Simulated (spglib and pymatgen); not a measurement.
Space group P4/mbm (No. 127); a = b = 7.850 Å, c = 4.411 Å, α = β = γ = 90.00°

```csv
atom,site,symmetry,x,y,z
Pr,2a,4/m..,0.0000,0.0000,0.0000
Pr,4h,m.2m,0.1767,0.3233,0.5000
Si,4g,m.2m,0.3903,0.1097,0.0000
```

In the conventional cell, repeated periodically, the Si atom at (0.3903, 0.1097, 0.0000) of the first cell is replaced by Sc; no atom relaxes.

### Question
What space group results, and how do the sites split?

### Answer
Orthorhombic, point group mm2 (order 4, from 16), Pearson symbol oS20. Geometry alone; nothing is said of energy. Sites in one of the equivalent settings:

Space group Amm2 (No. 38); a = 4.4108 Å, b = c = 11.1023 Å, α = β = γ = 90.00°

```csv
atom,site,symmetry,x,y,z
Pr,4d,m..,0.0000,0.2500,0.2500
Pr,4e,m..,0.5000,0.3233,0.5000
Pr,2b,mm2,0.5000,0.5000,0.8233
Pr,2b,mm2,0.5000,0.5000,0.1767
Si,4d,m..,0.0000,0.3903,0.0000
Sc,2a,mm2,0.0000,0.0000,0.8903
Si,2a,mm2,0.0000,0.0000,0.1097
```

Coordinates from mp-1079937 of the Materials Project (computed, not measured). By spglib and pymatgen, symprec 0.01 Å.
